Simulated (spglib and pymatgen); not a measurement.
Simulated powder pattern, Cu Kα1, λ = 1.54056 Å (kinematic, ideal powder, no thermal factors, no anomalous dispersion; the 14 strongest lines at most, above 1 %, up to 2θ = 90°):

```
2θ (°)  I/Imax (%)
------  ----------
18.57          9.6
32.45          4.3
37.64           34
42.29          100
46.55           72
57.88          2.5
64.69          1.3
67.94          6.1
71.13           18
74.25           32
80.37           12
83.38          1.4
```

Q: To which candidate does the pattern belong?
(A) Al(VS2)4, F-43m (No. 216), a = b = c = 9.7125 Å, α = β = γ = 90.00°
(B) Er(VGa2)2, I4/mmm (No. 139), a = b = 6.5515 Å, c = 5.1891 Å, α = β = γ = 90.00°
(C) AlGaAs2, R3m, hexagonal axes (No. 160), a = b = 4.0113 Å, c = 19.6376 Å, α = β = 90.00°, γ = 120.00°
(D) AlV6Ga, Pm-3 (No. 200), a = b = c = 4.7752 Å, α = β = γ = 90.00°

A: D, AlV6Ga, Pm-3 (No. 200), a = b = c = 4.7752 Å, α = β = γ = 90.00°

Other candidates: Er(VGa2)2, DFT-relaxed, Materials Project mp-11436; AlGaAs2, DFT-relaxed, Materials Project mp-1228891; Al(VS2)4, DFT-relaxed, Materials Project mp-1103718.

Coordinates from mp-1228807 of the Materials Project (computed, not measured). By spglib and pymatgen, symprec 0.01 Å.
